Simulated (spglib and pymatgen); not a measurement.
MnCd2S3: a form to analyse

Space group Cm (No. 8); a = 15.186 Å, b = 4.134 Å, c = 9.806 Å, α = γ = 90.00°, β = 105.11°

| atom | site | symmetry | x | y | z |
|---|---|---|---|---|---|
| Mn | 2a | m | 0.0955 | 0.0000 | 0.5681 |
| Mn | 2a | m | 0.4313 | 0.0000 | 0.2395 |
| Cd | 2a | m | 0.1520 | 0.0000 | 0.1822 |
| Cd | 2a | m | 0.4879 | 0.0000 | 0.8473 |
| Cd | 2a | m | 0.3201 | 0.5000 | 0.5104 |
| Cd | 2a | m | 0.2622 | 0.5000 | 0.9027 |
| S | 2a | m | 0.2841 | 0.0000 | 0.0645 |
| S | 2a | m | 0.1104 | 0.5000 | 0.7090 |
| S | 2a | m | 0.4492 | 0.5000 | 0.3832 |
| S | 2a | m | 0.3895 | 0.5000 | 0.7767 |
| S | 2a | m | 0.2172 | 0.0000 | 0.4504 |
| S | 2a | m | 0.0504 | 0.5000 | 0.1159 |

Q: List the strongest reflections for Cu Kα radiation (λ = 1.54184 Å).

A: Simulated powder pattern, Cu Kα, λ = 1.54184 Å (kinematic, ideal powder, no thermal factors, no anomalous dispersion; the 30 strongest lines at most, above 1 %, up to 2θ = 90°):

```
2θ (°)  I/Imax (%)                hkl
------  ----------  -----------------
13.21           12           (-2 0 1)
24.88           89              (111)
24.91           44              (202)
26.59           85           (-4 0 2)
28.26           57  (-1 1 2)+(-3 1 1)
28.28          100        (310)+(003)
28.31           28              (401)
36.73           28  (-3 1 3)+(-2 0 4)
36.75           27           (-5 1 1)
36.78          7.2              (600)
43.80           34              (020)
43.85           67              (313)
47.99           51  (-5 1 4)+(-4 0 5)
48.02           32           (-7 1 2)
48.05           18           (-8 0 1)
51.05           11              (222)
51.98           25           (-4 2 2)
52.00           25           (-1 1 5)
52.05           25        (711)+(314)
52.96           11              (023)
52.98          9.5              (421)
58.46          6.5  (-2 2 4)+(-6 2 2)
66.98           11           (-4 2 5)
67.03           13     (-8 2 1)+(025)
71.16          9.0        (316)+(623)
75.75          9.4           (-9 1 6)
75.78          6.7          (-11 1 4)
80.53           10              (333)
83.52          6.6           (-5 3 4)
83.69          6.5           (11 1 2)
```

Coordinates from mp-1221703 of the Materials Project (computed, not measured). Worked out with spglib and pymatgen to 0.01 Å.
